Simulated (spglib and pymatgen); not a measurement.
Simulated powder pattern, Fe Kα, λ = 1.93735 Å (kinematic, ideal powder, no thermal factors, no anomalous dispersion; the 14 strongest lines at most, above 1 %, up to 2θ = 90°):

```tsv
2θ (°)	I/Imax (%)
23.51	8.9
27.00	56
27.49	100
38.47	41
39.02	21
39.36	39
39.53	21
47.77	13
48.10	21
49.26	11
56.76	9.3
62.56	12
64.57	10
70.41	9.1
```

Task: Which structure gives this pattern?
(A) RbSc(MoO4)2, P-3m1 (No. 164), a = b = 5.9060 Å, c = 7.8040 Å, α = β = 90.00°, γ = 120.00°
(B) RbLiMoO4, Cc (No. 9), a = 9.9424 Å, b = 5.8003 Å, c = 10.2333 Å, α = γ = 90.00°, β = 110.76°
(C) CsLiMoO4, F-43m (No. 216), a = b = c = 8.3921 Å, α = β = γ = 90.00°
(D) Rb2LiVO4, Cmc2₁ (No. 36), a = 5.8575 Å, b = 11.6911 Å, c = 7.8755 Å, α = β = γ = 90.00°

Result: B, RbLiMoO4, Cc (No. 9), a = 9.9424 Å, b = 5.8003 Å, c = 10.2333 Å, α = γ = 90.00°, β = 110.76°

Other candidates: Rb2LiVO4, DFT-relaxed, Materials Project mp-19123; CsLiMoO4, DFT-relaxed, Materials Project mp-551629; RbSc(MoO4)2, DFT-relaxed, Materials Project mp-1209180.

The structure is the DFT-relaxed one (GGA, GGA+U or r2SCAN) of Materials Project entry mp-556209. Worked out with spglib and pymatgen to 0.01 Å.
